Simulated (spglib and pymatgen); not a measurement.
Total pair distribution g(r) of the ideal crystal, all pairs weighted alike, broadened by a Gaussian of σ = 0.08 Å:

(r (Å), g(r)): (1.7, 0.00); (1.8, 0.04); (1.9, 0.66); (2.0, 2.46); (2.1, 2.00); (2.2, 0.63); (2.3, 1.12); (2.4, 1.21); (2.5, 0.78); (2.6, 0.67); (2.7, 0.86); (2.8, 1.88); (2.9, 2.58); (3.0, 1.30); (3.1, 0.84); (3.2, 1.06); (3.3, 0.83); (3.4, 0.55); (3.5, 0.55); (3.6, 0.63); (3.7, 0.65); (3.8, 0.77); (3.9, 1.28); (4.0, 1.48); (4.1, 1.14); (4.2, 0.83); (4.3, 0.63); (4.4, 0.70); (4.5, 0.66); (4.6, 0.91); (4.7, 1.54); (4.8, 1.65); (4.9, 1.39); (5.0, 0.90); (5.1, 0.74); (5.2, 0.71); (5.3, 0.64); (5.4, 0.87); (5.5, 1.26); (5.6, 1.61); (5.7, 1.29); (5.8, 1.04); (5.9, 1.12); (6.0, 0.85)

### Question
Pick the candidate that matches the pair distribution.
(A) La4Ti3O12, R-3, hexagonal axes (No. 148), a = b = 5.6022 Å, c = 26.3702 Å, α = β = 90.00°, γ = 120.00°
(B) TiFeO3, P-1 (No. 2), a = 5.1308 Å, b = 5.1394 Å, c = 5.5542 Å, α = 91.59°, β = 115.58°, γ = 119.41°
(C) GdTiO3, Pnma (No. 62), a = 5.7062 Å, b = 7.7467 Å, c = 5.4119 Å, α = β = γ = 90.00°
(D) Ti3(BiO3)4, I4/mmm (No. 139), a = b = 3.8381 Å, c = 33.2418 Å, α = β = γ = 90.00°

### Answer
C, GdTiO3, Pnma (No. 62), a = 5.7062 Å, b = 7.7467 Å, c = 5.4119 Å, α = β = γ = 90.00°

Other candidates: La4Ti3O12, DFT-relaxed, Materials Project mp-3249; TiFeO3, DFT-relaxed, Materials Project mp-1277107; Ti3(BiO3)4, DFT-relaxed, Materials Project mp-23335.

Coordinates from mp-510278 of the Materials Project (computed, not measured). Analysis: spglib and pymatgen, 0.01 Å.
